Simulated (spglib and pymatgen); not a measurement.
**Tm$_{2}$Ga$_{3}$Fe$_{14}$: one structure**

Space group P6₃/mmc (No. 194); a = 8.5138 Å, b = 8.5138 Å, c = 8.2528 Å, α = 90.00°, β = 90.00°, γ = 120.00°

```tsv
atom	site	symmetry	x	y	z
Tm	2b	-6m2	0.0000	0.0000	0.2500
Tm	2d	-6m2	0.6667	0.3333	0.2500
Ga	6g	.2/m.	0.5000	0.5000	0.5000
Fe	4f	3m.	0.3333	0.6667	0.1113
Fe	12j	m..	0.0263	0.3476	0.2500
Fe	12k	.m.	0.3296	0.1648	0.0130
```

Task: List the strongest reflections for Co Kα radiation (λ = 1.79026 Å).

Result: Simulated powder pattern, Co Kα, λ = 1.79026 Å (kinematic, ideal powder, no thermal factors, no anomalous dispersion; the 30 strongest lines at most, above 1 %, up to 2θ = 90°):

| 2θ (°) | d (Å) | I/Imax (%) | hkl |
|---|---|---|---|
| 18.74 | 5.498 | 5.1 | (1 0 -1 1) |
| 24.28 | 4.257 | 3.4 | (1 1 -2 0) |
| 28.79 | 3.601 | 6.5 | (1 0 -1 2) |
| 30.84 | 3.366 | 6.7 | (2 0 -2 1) |
| 35.17 | 2.963 | 42 | (1 1 -2 2) |
| 39.63 | 2.640 | 6.2 | (2 1 -3 1) |
| 40.64 | 2.577 | 8.6 | (1 0 -1 3) |
| 42.72 | 2.458 | 40 | (3 0 -3 0) |
| 45.61 | 2.309 | 6.2 | (2 1 -3 2) |
| 47.91 | 2.205 | 22 | (2 0 -2 3) |
| 49.74 | 2.128 | 55 | (2 2 -4 0) |
| 50.16 | 2.112 | 100 | (3 0 -3 2) |
| 51.43 | 2.063 | 28 | (0004) |
| 54.42 | 1.958 | 11 | (2 1 -3 3) |
| 56.49 | 1.892 | 15 | (2 2 -4 2) |
| 58.49 | 1.832 | 2.0 | (3 1 -4 2) |
| 59.63 | 1.800 | 3.2 | (2 0 -2 4) |
| 65.39 | 1.657 | 4.5 | (3 2 -5 1) |
| 66.11 | 1.641 | 2.7 | (3 1 -4 3) |
| 67.52 | 1.611 | 2.2 | (1 0 -1 5) |
| 69.01 | 1.580 | 8.0 | (3 0 -3 4) |
| 73.33 | 1.499 | 13 | (4 1 -5 2) |
| 74.35 | 1.481 | 18 | (2 2 -4 4) |
| 76.14 | 1.452 | 2.1 | (5 0 -5 1) |
| 76.81 | 1.441 | 7.6 | (3 2 -5 3) |
| 78.15 | 1.420 | 4.5 | (2 1 -3 5) |
| 78.22 | 1.419 | 6.0 | (3 3 -6 0) |
| 83.69 | 1.342 | 21 | (3 3 -6 2) |
| 86.30 | 1.309 | 5.4 | (1 1 -2 6) |
| 87.06 | 1.300 | 3.4 | (5 0 -5 3) |

Structure: Materials Project mp-1197720, relaxed with DFT. Worked out with spglib and pymatgen to 0.01 Å.
